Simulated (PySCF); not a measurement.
Ge2H5, SMILES [GeH3][GeH2] (connectivity only; charge and spin as stated), charge +1, multiplicity 1.

Geometry: B3LYP-D3(BJ)/def2-TZVP. The spin state was assumed, not searched. The isomer is the one that the SMILES or the coordinates give; other isomers of the formula were not compared.

Calculation: TDA-PBE/def2-SVPD (PySCF 2.14.0).

Vertical excitations. Gas-phase values at a fixed geometry. State labels are in the subgroup Cs.

```json
[
 {"state": "S1", "symmetry": "A'", "energy (eV)": "3.48", "λ (nm)": "356", "f": "0.005", "main pairs": "HOMO→LUMO 98 %"},
 {"state": "S2", "symmetry": "A\"", "energy (eV)": "3.78", "λ (nm)": "328", "f": "0.002", "main pairs": "HOMO−1→LUMO 99 %"},
 {"state": "S3", "symmetry": "A'", "energy (eV)": "4.30", "λ (nm)": "288", "f": "0.047", "main pairs": "HOMO−2→LUMO 95 %"},
 {"state": "S4", "symmetry": "A\"", "energy (eV)": "4.84", "λ (nm)": "256", "f": "0.000", "main pairs": "HOMO−3→LUMO 100 %"},
 {"state": "S5", "symmetry": "A\"", "energy (eV)": "7.18", "λ (nm)": "173", "f": "0.016", "main pairs": "HOMO−1→LUMO+1 96 %"},
 {"state": "S6", "symmetry": "A'", "energy (eV)": "7.28", "λ (nm)": "170", "f": "0.021", "main pairs": "HOMO−2→LUMO+1 95 %"},
 {"state": "S7", "symmetry": "A'", "energy (eV)": "7.53", "λ (nm)": "165", "f": "0.496", "main pairs": "HOMO→LUMO+1 69 %, HOMO−1→LUMO+2 16 %"},
 {"state": "S8", "symmetry": "A\"", "energy (eV)": "7.97", "λ (nm)": "156", "f": "0.003", "main pairs": "HOMO→LUMO+2 72 %, HOMO−3→LUMO+1 21 %"},
 {"state": "S9", "symmetry": "A'", "energy (eV)": "8.07", "λ (nm)": "154", "f": "0.006", "main pairs": "HOMO→LUMO+3 98 %"},
 {"state": "S10", "symmetry": "A\"", "energy (eV)": "8.42", "λ (nm)": "147", "f": "0.008", "main pairs": "HOMO−2→LUMO+2 68 %, HOMO−3→LUMO+1 16 %, HOMO−1→LUMO+3 12 %"},
 {"state": "T1", "symmetry": "A'", "energy (eV)": "2.76", "λ (nm)": "450", "f": "0", "main pairs": "HOMO→LUMO 100 %"},
 {"state": "T2", "symmetry": "A\"", "energy (eV)": "3.62", "λ (nm)": "343", "f": "0", "main pairs": "HOMO−1→LUMO 98 %"},
 {"state": "T3", "symmetry": "A'", "energy (eV)": "3.74", "λ (nm)": "331", "f": "0", "main pairs": "HOMO−2→LUMO 100 %"},
 {"state": "T4", "symmetry": "A\"", "energy (eV)": "4.30", "λ (nm)": "288", "f": "0", "main pairs": "HOMO−3→LUMO 98 %"}
]
```
Triplets are in the Tamm–Dancoff approximation.
